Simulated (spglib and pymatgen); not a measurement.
# Tl2Rh3S2: a form to analyse

```yaml
crystal:
  lattice:
    - [2.84788, 1.64423, 4.69821]
    - [-2.84788, 1.64423, 4.69821]
    - [0.00000, -3.28845, 4.69821]
  atoms:
    - { symbol: Tl, position: [0.00000, 0.00000, 0.00000] }
    - { symbol: Tl, position: [0.50000, 0.50000, 0.50000] }
    - { symbol: Rh, position: [0.50000, 0.00000, 0.00000] }
    - { symbol: Rh, position: [0.00000, 0.50000, 0.00000] }
    - { symbol: Rh, position: [0.00000, 0.00000, 0.50000] }
    - { symbol: S, position: [0.71972, 0.71972, 0.71972] }
    - { symbol: S, position: [0.28028, 0.28028, 0.28028] }
```

### Question
Convert this structure to an XYZ file.

### Answer

```xyz
7
Lattice="2.8479 1.6442 4.6982 -2.8479 1.6442 4.6982 0.0000 -3.2885 4.6982" Properties=species:S:1:pos:R:3 pbc="T T T"
Tl     2.8479     1.6442     4.6982
Tl     0.0000     0.0000     7.0473
Rh    -1.4239     2.4663     7.0473
Rh    -1.4239     0.8221     2.3491
Rh     0.0000    -1.6442     2.3491
S      0.0000     0.0000    10.1441
S      0.0000     0.0000     3.9505
```

Coordinates from mp-1077922 of the Materials Project (computed, not measured). Worked out with spglib and pymatgen to 0.01 Å.
